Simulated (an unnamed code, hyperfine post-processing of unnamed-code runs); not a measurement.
# MgMn2O3: working out a paramagnetic 25Mg shift

A spin-polarised calculation (DFT, PBEsol+U, plane-wave PAW, default files (PAW set soft_2), collinear spin, scalar-relativistic; the unnamed code) with all Mn moments parallel (S = 2.5 each) puts a spin density ρ↑ − ρ↓ of 0.2874 e/Å³, counted along the moments, at one Mg nucleus (12 Mn through links of 89° (12) and 177° (6)). Take g = 2, spin-only moments and Θ = 0 K (a pure Curie law); γ/2π of 25Mg is -2.6083 MHz/T.

**Task.** Find the contact field, the hyperfine constant and the contact shift at 320 K and 250 K, supposing that the crystal is a paramagnet with these local moments at both.

1. A spin density ρ_s carries a moment density μB ρ_s, and the contact field is B_c = (2μ₀/3) μB ρ_s. For 1 e/Å³ that is 7.769 T, so B_c = 2.233 T.

2. With H = A S·I summed over the ions, A = γB_c/(2πS) = -2.6083 × 2.233 / 2.5 = -2.33 MHz.

3. In a field B0 the paramagnet reaches only a fraction of saturation, M/M_sat = g μB (S + 1) B0 / [3 k_B (T − Θ)]. At 320 K this is 4.8979e-03 per tesla, or 4.60 % at 9.4 T.

4. The shift is that fraction of B_c over B0, so B0 drops out: δ = 2.233 × 4.8979e-03 × 10⁶ = 10900 ppm at 320 K.

5. At 250 K it scales by (320 − Θ)/(250 − Θ) = 1.280, to 14000 ppm.

6. The sign says that the spin at the nucleus is parallel to the Mn moments, as where half-filled orbitals delocalise onto the site. Over this level and the 1 other of the session's ladder with the same moment and an open gap (any hybrids aside), the field runs from 1.90 to 2.23 T. Spin flips in this cell gave a rough Θ of -197 K, not relied on, which would scale the first shift by 0.62. Orbital and pseudocontact parts are not included.

Wall times in the study that this comes from, which may hold more runs than are used here (unnamed code, MgMn2O3, 6 atoms), all on 4 threads of Arm Neoverse V2, shared host:

| run | level | k-mesh | cutoff | runs | wall time |
| --- | --- | --- | --- | --- | --- |
| relaxation of atoms and fields at the nuclei | PBEsol+U, spin-polarised | 8×8×3 | 420 eV | 1 | 16 s |
| SCF and fields at the nuclei | PBEsol+U, spin-polarised | 9×9×3 | 420 eV | 2 | 9.5 to 11 s each |
| SCF and fields at the nuclei | r2SCAN+U, spin-polarised | 9×9×3 | 500 eV | 1 | 18 s |
| SCF and fields at the nuclei | PBEsol, spin-polarised | 9×9×3 | 420 eV | 1 | 7.2 s |
| SCF and fields at the nuclei | HSE06, spin-polarised | 6×6×2 | 420 eV | 1 | 33 s |
| SCF and fields at the nuclei | r2SCANh, spin-polarised | 6×6×2 | 500 eV | 1 | 43 s |
| SCF and fields at the nuclei (altered settings) | PBEsol+U, spin-polarised | 9×9×3 | 420 eV | 2 | 9.4 to 54 s each |

[Hosts, paths, dates, database ids (printed as entryN), source tags and the programs' standing remarks are cut or masked in the printed files.]
